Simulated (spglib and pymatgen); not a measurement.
## ZrTiS₆ in Pm

Space group Pm (No. 6); a = 5.1199 Å, b = 3.5359 Å, c = 9.1141 Å, α = 90.00°, β = 96.54°, γ = 90.00°

```csv
atom,site,symmetry,x,y,z
Zr,1a,m,0.7209,0.0000,0.3521
Ti,1b,m,0.2807,0.5000,0.6519
S,1b,m,0.4814,0.5000,0.1760
S,1a,m,0.5117,0.0000,0.8148
S,1b,m,0.8836,0.5000,0.1732
S,1a,m,0.1169,0.0000,0.8157
S,1b,m,0.7629,0.5000,0.5589
S,1a,m,0.2419,0.0000,0.4574
```

**Question.** Decompose the zone-centre vibrations into irreducible representations and say which are IR or Raman active.

**Answer.** Point group m, 8 atoms in the primitive cell, 24 modes. Γ = 16A' + 8A''. Acoustic: 2A' + A''. IR active: 14A' + 7A''. Raman active: 14A' + 7A''. Silent: none. (Labels as in phonopy's character tables, standard setting.)

The structure is the DFT-relaxed one (GGA, GGA+U or r2SCAN) of Materials Project entry mp-1215190. (spglib and pymatgen; tolerance 0.01 Å.)
